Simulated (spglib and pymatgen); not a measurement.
ErAlCu in P-62m

Space group P-62m (No. 189); a = 6.9331 Å, b = 6.9331 Å, c = 3.9679 Å, α = 90.00°, β = 90.00°, γ = 120.00°

```csv
atom,site,symmetry,x,y,z
Er,3g,m2m,0.5851,0.5851,0.5000
Al,3f,m2m,0.2344,0.2344,0.0000
Cu,2c,-6..,0.3333,0.6667,0.0000
Cu,1b,-62m,0.0000,0.0000,0.5000
```

Q: Generate every atomic position in the conventional cell.

A: 9 atoms, in fractional coordinates:

```json
[
 {"atom": "Er", "x": "0.0000", "y": "0.4149", "z": "0.5000"},
 {"atom": "Er", "x": "0.4149", "y": "0.0000", "z": "0.5000"},
 {"atom": "Er", "x": "0.5851", "y": "0.5851", "z": "0.5000"},
 {"atom": "Al", "x": "0.0000", "y": "0.7656", "z": "0.0000"},
 {"atom": "Al", "x": "0.2344", "y": "0.2344", "z": "0.0000"},
 {"atom": "Al", "x": "0.7656", "y": "0.0000", "z": "0.0000"},
 {"atom": "Cu", "x": "0.3333", "y": "0.6667", "z": "0.0000"},
 {"atom": "Cu", "x": "0.6667", "y": "0.3333", "z": "0.0000"},
 {"atom": "Cu", "x": "0.0000", "y": "0.0000", "z": "0.5000"}
]
```

Structure: Materials Project mp-1078592, relaxed with DFT. Worked out with spglib and pymatgen to 0.01 Å.
